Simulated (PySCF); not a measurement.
**Computed properties of C3H6O2Si, SMILES C[C@H]1O[SiH2]C1=O**

C3H6O2Si, SMILES C[C@H]1O[SiH2]C1=O. Geometry: B3LYP-D3(BJ)/def2-SVP. The structure was generated by enumeration; whether it is a known compound was not checked. The values are those of a single conformer. All values are computed for the isolated molecule unless a solvent is named; none is compared with measurement here.

**Structure.** All 30 harmonic modes at B3LYP-D3(BJ)/def2-SVP (PySCF) are real, so it is a minimum. With heavy atoms numbered as in [CH3:1][C@H:2]1[O:3][SiH2:4][C:5]1=[O:6], the shortest bond between them is C5–O6 at 1.195 Å and the longest Si4–C5 at 1.964 Å.

**Vibrations.** The strongest infrared lines (harmonic, unscaled, degenerate partners summed) lie at 1885 cm⁻¹ (252 km/mol, C 61 %, O 38 %), 928 cm⁻¹ (188 km/mol, C 46 %, O 30 %, H 22 %), 2229 cm⁻¹ (135 km/mol, H 95 %). The softest mode is at 91 cm⁻¹ and the zero-point energy is 53.3 kcal/mol.

**Electronic structure.** r2SCAN/def2-TZVP (PySCF) places the frontier levels at -5.84 and -2.58 eV, a gap of 3.26 eV, and gives a dipole moment of 1.01 D and a mean polarisability of 67.3 bohr³. PBE/def2-TZVP (PySCF) at the same geometry gives -5.62 and -2.76 eV, so its gap is 0.40 eV narrower. An orbital gap is neither the optical nor the fundamental gap.

**Excitations.** TDDFT-CAM-B3LYP/def2-SVPD (PySCF) has S1 at 3.30 eV (376 nm, f = 0.001, dark); the most intense of the 10 singlets computed lies at 7.57 eV (f = 0.14). T1 (TDA) is at 2.67 eV. TDDFT-PBE/def2-SVPD (PySCF) puts S1 at 3.14 eV. No vertical singlet excitation falls in the visible range (under 3.1 eV).

**NMR.** GIAO shifts at PBE0/pcSseg-1 (PySCF) (non-relativistic, atoms alike by connectivity averaged): ¹³C from 21.8 to 246.3 ppm against TMS; ¹H from 1.7 to 6.3 ppm against TMS; ²⁹Si at 25.2 ppm against TMS.

**Solvation.** SMD-M06-2X/def2-SVP (PySCF) gives -3.2 kcal/mol in water, -4.8 kcal/mol in methanol, -4.9 kcal/mol in dimethylsulfoxide (1 M in both phases, gas-phase geometry).
